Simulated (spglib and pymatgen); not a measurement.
**HfIN: a form to analyse**

```
HfIN
1.0
    1.84638     1.06601    10.77865
   -1.84638     1.06601    10.77865
    0.00000    -2.13202    10.77865
Hf I N
2 2 2
Cartesian
  0.00000   0.00000  25.68800
  0.00000   0.00000   6.64795
  0.00000   0.00000  12.70955
  0.00000   0.00000  19.62640
  0.00000   0.00000   4.52519
  0.00000   0.00000  27.81076
```

Problem. Compute the reciprocal basis b1, b2, b3 (a_i·b_j = 2π δ_ij).

Solution. rows in 1/Å:
```
 1.7015   0.9824   0.1943
-1.7015   0.9824   0.1943
 0.0000  -1.9647   0.1943
```

Zone volume 1.949 Å⁻³.

Problem. Reduce the Γ-centred 14×14×14 Monkhorst–Pack mesh by symmetry and time reversal: how many points are left?

Solution. 288 of 2744.

Problem. Give a standard band path and its points in this reciprocal basis.

Solution. One answer among several that fit: the path of Hinuma et al. (seekpath, lattice type hR1): Γ–T, T–H_2, H_0–L, L–Γ, Γ–S_0, S_2–F, F–Γ.

```
point      k1       k2      k3
-----  ------  -------  ------
Γ      0.0000   0.0000  0.0000
T      0.5000   0.5000  0.5000
H_2    0.8268   0.1732  0.5000
H_0    0.5000  -0.1732  0.1732
L      0.5000   0.0000  0.0000
S_0    0.3366  -0.3366  0.0000
S_2    0.6634   0.0000  0.3366
F      0.5000   0.0000  0.5000
```

Structure: Materials Project mp-567441, relaxed with DFT. (spglib and pymatgen; tolerance 0.01 Å.)
